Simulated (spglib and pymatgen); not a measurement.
# Sr$_{2}$SnH$_{18}$(SeO$_{3}$)$_{4}$ in P-1

Space group P-1 (No. 2); a = 5.9282 Å, b = 8.4377 Å, c = 9.3747 Å, α = 96.96°, β = 104.17°, γ = 110.19°

```json
[
 {"atom": "Sr", "site": "2i", "symmetry": "1", "x": "0.6638", "y": "0.7969", "z": "0.0381"},
 {"atom": "Sn", "site": "1c", "symmetry": "-1", "x": "0.0000", "y": "0.5000", "z": "0.0000"},
 {"atom": "H", "site": "2i", "symmetry": "1", "x": "0.2125", "y": "0.4834", "z": "0.7859"},
 {"atom": "H", "site": "2i", "symmetry": "1", "x": "0.3093", "y": "0.7302", "z": "0.2500"},
 {"atom": "H", "site": "2i", "symmetry": "1", "x": "0.2091", "y": "0.4046", "z": "0.2333"},
 {"atom": "H", "site": "2i", "symmetry": "1", "x": "0.2199", "y": "0.8976", "z": "0.1380"},
 {"atom": "H", "site": "2i", "symmetry": "1", "x": "0.2338", "y": "0.0615", "z": "0.2422"},
 {"atom": "H", "site": "2i", "symmetry": "1", "x": "0.8635", "y": "0.2001", "z": "0.1449"},
 {"atom": "H", "site": "2i", "symmetry": "1", "x": "0.6866", "y": "0.1318", "z": "0.2453"},
 {"atom": "H", "site": "2i", "symmetry": "1", "x": "0.0043", "y": "0.8509", "z": "0.3937"},
 {"atom": "H", "site": "2i", "symmetry": "1", "x": "0.2609", "y": "0.1607", "z": "0.5994"},
 {"atom": "Se", "site": "2i", "symmetry": "1", "x": "0.2157", "y": "0.5126", "z": "0.5171"},
 {"atom": "Se", "site": "2i", "symmetry": "1", "x": "0.5973", "y": "0.1919", "z": "0.4771"},
 {"atom": "O", "site": "2i", "symmetry": "1", "x": "0.7385", "y": "0.5096", "z": "0.1059"},
 {"atom": "O", "site": "2i", "symmetry": "1", "x": "0.2840", "y": "0.7250", "z": "0.1421"},
 {"atom": "O", "site": "2i", "symmetry": "1", "x": "0.1225", "y": "0.3442", "z": "0.1281"},
 {"atom": "O", "site": "2i", "symmetry": "1", "x": "0.1580", "y": "0.9940", "z": "0.1382"},
 {"atom": "O", "site": "2i", "symmetry": "1", "x": "0.6936", "y": "0.1172", "z": "0.1414"},
 {"atom": "O", "site": "2i", "symmetry": "1", "x": "0.1524", "y": "0.1434", "z": "0.6643"}
]
```

Expand the sites to the full conventional cell.

37 atoms, in fractional coordinates:

```csv
atom,x,y,z
Sr,0.3362,0.2031,0.9619
Sr,0.6638,0.7969,0.0381
Sn,0.0000,0.5000,0.0000
H,0.2125,0.4834,0.7859
H,0.7875,0.5166,0.2141
H,0.3093,0.7302,0.2500
H,0.6907,0.2698,0.7500
H,0.2091,0.4046,0.2333
H,0.7909,0.5954,0.7667
H,0.2199,0.8976,0.1380
H,0.7801,0.1024,0.8620
H,0.2338,0.0615,0.2422
H,0.7662,0.9385,0.7578
H,0.1365,0.7999,0.8551
H,0.8635,0.2001,0.1449
H,0.3134,0.8682,0.7547
H,0.6866,0.1318,0.2453
H,0.0043,0.8509,0.3937
H,0.9957,0.1491,0.6063
H,0.2609,0.1607,0.5994
H,0.7391,0.8393,0.4006
Se,0.2157,0.5126,0.5171
Se,0.7843,0.4874,0.4829
Se,0.4027,0.8081,0.5229
Se,0.5973,0.1919,0.4771
O,0.2615,0.4904,0.8941
O,0.7385,0.5096,0.1059
O,0.2840,0.7250,0.1421
O,0.7160,0.2750,0.8579
O,0.1225,0.3442,0.1281
O,0.8775,0.6558,0.8719
O,0.1580,0.9940,0.1382
O,0.8420,0.0060,0.8618
O,0.3064,0.8828,0.8586
O,0.6936,0.1172,0.1414
O,0.1524,0.1434,0.6643
O,0.8476,0.8566,0.3357
```

The structure is the DFT-relaxed one (GGA, GGA+U or r2SCAN) of Materials Project entry mp-1198097. By spglib and pymatgen, symprec 0.01 Å.
